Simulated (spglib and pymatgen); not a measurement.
```xyz
9
Lattice="-2.0823 2.0823 9.4576 2.0823 -2.0823 9.4576 2.0823 2.0823 -9.4576" Properties=species:S:1:pos:R:3 pbc="T T T"
Sr     0.0000     0.0000     3.3204
Sr     0.0000     0.0000    15.5948
Fe     0.0000     2.0823     0.0000
Fe     2.0823     0.0000     0.0000
Se     0.0000     0.0000     7.6122
Se     0.0000     0.0000    11.3030
O      0.0000     0.0000     0.0000
F      2.0823     0.0000     4.7288
F      0.0000     2.0823     4.7288
```

### Question
What is the symmetry of this crystal? Give space group, standard cell and sites.

### Answer
Tetragonal, point group 4/mmm, Pearson symbol tI18; the primitive cell holds 9 atoms. Sites, in one of the equivalent choices of origin:

Space group I4/mmm (No. 139); a = b = 4.1646 Å, c = 18.9152 Å, α = β = γ = 90.00°

| atom | site | symmetry | x | y | z |
|---|---|---|---|---|---|
| Sr | 4e | 4mm | 0.0000 | 0.0000 | 0.1755 |
| Fe | 4c | mmm. | 0.0000 | 0.5000 | 0.0000 |
| Se | 4e | 4mm | 0.0000 | 0.0000 | 0.4024 |
| O | 2a | 4/mmm | 0.0000 | 0.0000 | 0.0000 |
| F | 4d | -4m2 | 0.0000 | 0.5000 | 0.2500 |

The structure is the DFT-relaxed one (GGA, GGA+U or r2SCAN) of Materials Project entry mp-550944. Analysis: spglib and pymatgen, 0.01 Å.
